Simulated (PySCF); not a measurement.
Gas-phase reaction: 2 CF + C3H8 ⇌ CH2CF2 + 3 CH2

Energies from PySCF, thermal terms from the rigid-rotor harmonic-oscillator model, ideal gas at 1 bar. † marks an energy on the PBE0/def2-TZVP geometry and frequencies; other levels use their own. CCSD(T) freezes the core. 6-31G* has spherical d functions here. Open shells (unrestricted): CF (multiplicity 2), CH2 (multiplicity 3); the rest are closed-shell singlets. Spin-orbit splitting is ignored; it lowers the true energy and changes the entropy of CF. B3LYP is the form with VWN-RPA correlation. CCSD(T) isn't extrapolated to the basis-set limit.

```json
[
 {"level": "B3LYP/def2-TZVP†", "ΔH°(298 K), kJ": "424"},
 {"level": "CCSD(T)/def2-TZVPP†", "ΔH°(298 K), kJ": "…"},
 {"level": "HF/6-31G*", "ΔH°(298 K), kJ": "215"},
 {"level": "HF/def2-TZVP†", "ΔH°(298 K), kJ": "…"},
 {"level": "PBE/def2-SVP", "ΔH°(298 K), kJ": "421"},
 {"level": "PBE0/def2-SVP†", "ΔH°(298 K), kJ": "397"},
 {"level": "r2SCAN/def2-TZVP†", "ΔH°(298 K), kJ": "…"},
 {"level": "ωB97M-V/def2-TZVP†", "ΔH°(298 K), kJ": "…"},
 {"level": "ωB97X-V/def2-TZVP†", "ΔH°(298 K), kJ": "480"}
]
```

**Question.** Complete the blanks.

**Answer.** 
- CCSD(T)/def2-TZVPP†, ΔH°(298 K), kJ: 428
- HF/def2-TZVP†, ΔH°(298 K), kJ: 205
- r2SCAN/def2-TZVP†, ΔH°(298 K), kJ: 356
- ωB97M-V/def2-TZVP†, ΔH°(298 K), kJ: 450
